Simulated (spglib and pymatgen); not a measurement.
Rb$_{2}$NaPdF$_{6}$: a form to analyse

A powder of Rb$_{2}$NaPdF$_{6}$ is cubic.

Simulated powder pattern, Cu Kα, λ = 1.54184 Å (kinematic, ideal powder, no thermal factors, no anomalous dispersion; the 18 strongest lines at most, above 1 %, up to 2θ = 90°):

```json
[
 {"2θ (°)": "17.57", "I/Imax (%)": "29"},
 {"2θ (°)": "28.89", "I/Imax (%)": "100"},
 {"2θ (°)": "34.01", "I/Imax (%)": "12"},
 {"2θ (°)": "35.58", "I/Imax (%)": "13"},
 {"2θ (°)": "41.31", "I/Imax (%)": "46"},
 {"2θ (°)": "45.21", "I/Imax (%)": "3.8"},
 {"2θ (°)": "51.19", "I/Imax (%)": "39"},
 {"2θ (°)": "54.55", "I/Imax (%)": "5.5"},
 {"2θ (°)": "59.85", "I/Imax (%)": "27"},
 {"2θ (°)": "62.90", "I/Imax (%)": "5.0"},
 {"2θ (°)": "67.80", "I/Imax (%)": "17"},
 {"2θ (°)": "70.66", "I/Imax (%)": "1.4"},
 {"2θ (°)": "71.60", "I/Imax (%)": "3.4"},
 {"2θ (°)": "75.32", "I/Imax (%)": "8.5"},
 {"2θ (°)": "78.07", "I/Imax (%)": "2.8"},
 {"2θ (°)": "82.59", "I/Imax (%)": "20"},
 {"2θ (°)": "85.28", "I/Imax (%)": "2.4"},
 {"2θ (°)": "89.74", "I/Imax (%)": "4.0"}
]
```

Problem. What lattice and cell parameters give these lines?

Solution. With 1/d² = (h² + k² + l²)/a², the values of sin²θ stand in the ratios 3 : 8 : 11 : 12 : 16 : 19 : 24 : 27 : 32 : 35 : 40 : 43 : 44 : 48 : 51 : 56 : 59 : 64. Centring F, a = b = c = 8.7416 Å, α = β = γ = 90.00°. Lines: 17.57° (111), 28.89° (220), 34.01° (311), 35.58° (222), 41.31° (400), 45.21° (331), 51.19° (422), 54.55° (511)+(333), 59.85° (440), 62.90° (531), 67.80° (620), 70.66° (533), 71.60° (622), 75.32° (444), 78.07° (551)+(711), 82.59° (642), 85.28° (553)+(731), 89.74° (800). The structure behind the pattern has space group Fm-3m (No. 225); the lines alone need not fix it.

Structure: Materials Project mp-1113670, relaxed with DFT. By spglib and pymatgen, symprec 0.01 Å.
